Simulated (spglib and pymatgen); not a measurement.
Space group C2/m (No. 12); a = 13.790 Å, b = 3.404 Å, c = 9.582 Å, α = γ = 90.00°, β = 133.02°

```
atom  site  symmetry       x       y       z
----  ----  --------  ------  ------  ------
Nb      2a       2/m  0.0000  0.0000  0.0000
Nb      4i         m  0.3718  0.0000  0.0735
Nb      4i         m  0.3051  0.0000  0.6789
Se      4i         m  0.0563  0.0000  0.3490
S       4i         m  0.2640  0.0000  0.2020
```

Question: Decompose the zone-centre vibrations into irreducible representations and say which are IR or Raman active.

Answer: Point group 2/m, 9 atoms in the primitive cell, 27 modes. Γ = 8Ag + 4Bg + 5Au + 10Bu. Acoustic: Au + 2Bu. IR active: 4Au + 8Bu. Raman active: 8Ag + 4Bg. Silent: none. (Labels as in phonopy's character tables, standard setting.)

Structure: Materials Project mp-1220382, relaxed with DFT. By spglib and pymatgen, symprec 0.01 Å.
